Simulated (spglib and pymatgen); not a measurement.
Space group C2/c (No. 15); a = 18.0587 Å, b = 9.9869 Å, c = 12.8137 Å, α = γ = 90.00°, β = 134.50°

```tsv
atom	site	symmetry	x	y	z
Pr	8f	1	0.1768	0.5407	0.0632
Pr	8f	1	0.1354	0.0530	0.5241
Pr	8f	1	0.0920	0.2948	0.1847
Pr	8f	1	0.3830	0.1952	0.2545
S	8f	1	0.1000	0.0027	0.2247
S	4e	2	0.0000	0.4790	0.2500
S	8f	1	0.1388	0.2509	0.0081
S	4d	-1	0.2500	0.2500	0.5000
N	8f	1	0.1913	0.4933	0.2558
N	8f	1	0.0844	0.7298	0.0370
```

Do the factor-group analysis of the Γ-point phonons.

Point group 2/m, 36 atoms in the primitive cell, 108 modes. Γ = 25Ag + 26Bg + 28Au + 29Bu. Acoustic: Au + 2Bu. IR active: 27Au + 27Bu. Raman active: 25Ag + 26Bg. Silent: none. (Labels as in phonopy's character tables, standard setting.)

The structure is the DFT-relaxed one (GGA, GGA+U or r2SCAN) of Materials Project entry mp-558617. (spglib and pymatgen; tolerance 0.01 Å.)
